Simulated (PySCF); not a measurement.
Gas-phase reaction: 4 CH3SiH = H3SiCCH + c-Si3H6 + C2H6

Method: PySCF energies plus ideal-gas RRHO corrections (1 bar). † marks an energy on the PBE0/def2-TZVP geometry and frequencies; other levels use their own. MP2 freezes the core. 6-31G* has spherical d functions here. All species are closed-shell singlets. CH3SiH, c-Si3H6: computed as isolated molecules; such fragments, hydroxides, amides, oligomers or adducts are transient or little studied in the gas. MP2 isn't extrapolated to the basis-set limit.

| level | ΔH°(298 K), kJ |
|---|---|
| HF/6-31G* | -370 |
| MP2/def2-SVP† | -455 |
| PBE/def2-TZVP† | [?] |
| PBE0/def2-SVP† | [?] |
| r2SCAN/def2-TZVP† | -482 |
| ωB97X-V/def2-TZVP† | [?] |

Problem. Fill in the missing entries.

Solution. 
- PBE/def2-TZVP†, ΔH°(298 K), kJ: -433
- PBE0/def2-SVP†, ΔH°(298 K), kJ: -437
- ωB97X-V/def2-TZVP†, ΔH°(298 K), kJ: -445
